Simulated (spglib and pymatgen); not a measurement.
## Zr2Ga: a form to analyse

Space group I4/mcm (No. 140); a = 6.676 Å, b = 6.676 Å, c = 5.473 Å, α = 90.00°, β = 90.00°, γ = 90.00°

| atom | site | symmetry | x | y | z |
|---|---|---|---|---|---|
| Zr | 8h | m.2m | 0.3461 | 0.1539 | 0.0000 |
| Ga | 4a | 422 | 0.0000 | 0.0000 | 0.2500 |

### Question
List the strongest reflections for neutron radiation (λ = 1.5401 Å).

### Answer
Simulated powder pattern, neutron, λ = 1.5401 Å (kinematic, ideal powder, no thermal factors, coherent scattering alone; the 30 strongest lines at most, above 1 %, up to 2θ = 90°):

```csv
2θ (°),I/Imax (%),hkl
18.78,4.6,(110)
26.68,1.6,(200)
32.69,5.5,(002)
34.17,100,(211)
37.96,48,(112)
38.08,14,(220)
42.68,42,(202)
42.79,63,(310)
51.04,6.1,(222)
52.09,4.0,(321)
54.95,1.1,(400)
58.60,3.1,(330)
59.30,39,(213)
59.47,19,(411)
62.11,18,(420)
65.43,45,(402)
68.50,15,(004)
68.74,56,(332)
71.98,3.0,(422)
72.05,4.8,(510)
72.68,2.5,(323)
72.83,1.2,(431)
78.97,13,(413)
79.12,38,(521)
81.17,8.7,(224)
81.39,14,(512)
81.46,12,(440)
84.24,47,(314)
84.53,8.2,(530)
87.59,20,(600)
```

Structure: Materials Project mp-569833, relaxed with DFT. Worked out with spglib and pymatgen to 0.01 Å.
